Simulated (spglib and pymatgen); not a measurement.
The cell below is in an arbitrary setting: basis, origin, orientation and order of atoms are not standard.

```xyz
6
Lattice="0.0000 0.0000 3.9414 -2.5351 -4.3909 0.0000 5.0701 0.0000 -3.9414" Properties=species:S:1:pos:R:3 pbc="T T T"
Co     4.5266    -0.7816    -1.1207
Co     0.7138    -0.0556     0.8500
Co    -0.5435    -2.2334     0.8500
Co     3.2692    -0.0556     0.8500
Fe    -0.5435    -3.7088    -1.1207
Pr     1.9915    -2.2452    -1.1207
```

Question: What is the symmetry of this crystal? Give space group, standard cell and sites.

Answer: Hexagonal, point group -6m2, Pearson symbol hP6; the primitive cell holds 6 atoms. Sites, in one of the equivalent choices of origin:

Space group P-6m2 (No. 187); a = 5.070 Å, b = 5.070 Å, c = 3.941 Å, α = 90.00°, β = 90.00°, γ = 120.00°

| atom | site | symmetry | x | y | z |
|---|---|---|---|---|---|
| Pr | 1e | -6m2 | 0.6667 | 0.3333 | 0.0000 |
| Fe | 1a | -6m2 | 0.0000 | 0.0000 | 0.0000 |
| Co | 1c | -6m2 | 0.3333 | 0.6667 | 0.0000 |
| Co | 3k | mm2 | 0.1680 | 0.3360 | 0.5000 |

The structure is the DFT-relaxed one (GGA, GGA+U or r2SCAN) of Materials Project entry mp-1219989. Analysis: spglib and pymatgen, 0.01 Å.
